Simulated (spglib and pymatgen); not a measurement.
La$_{3}$Si$_{2}$ in P4/mbm

Space group P4/mbm (No. 127); a = b = 7.956 Å, c = 4.459 Å, α = β = γ = 90.00°

```tsv
atom	site	symmetry	x	y	z
La	4h	m.2m	0.1760	0.3240	0.5000
La	2a	4/m..	0.0000	0.0000	0.0000
Si	4g	m.2m	0.3910	0.1090	0.0000
```

In the conventional cell, repeated periodically, the La atom at (0.0000, 0.0000, 0.0000) of the first cell is removed; no atom relaxes.

Task: Which space group has the crystal after this change?

Result: Tetragonal, point group 4/m (order 8, from 16), Pearson symbol tP9. (No energy is implied.) Sites in one of the equivalent settings:

Space group P4/m (No. 83); a = b = 7.956 Å, c = 4.459 Å, α = β = γ = 90.00°

```json
[
 {"atom": "La", "site": "4k", "symmetry": "m..", "x": "0.1759", "y": "0.3240", "z": "0.5000"},
 {"atom": "La", "site": "1c", "symmetry": "4/m..", "x": "0.5000", "y": "0.5000", "z": "0.0000"},
 {"atom": "Si", "site": "4j", "symmetry": "m..", "x": "0.3910", "y": "0.1090", "z": "0.0000"}
]
```

Coordinates from mp-10162 of the Materials Project (computed, not measured). (spglib and pymatgen; tolerance 0.01 Å.)
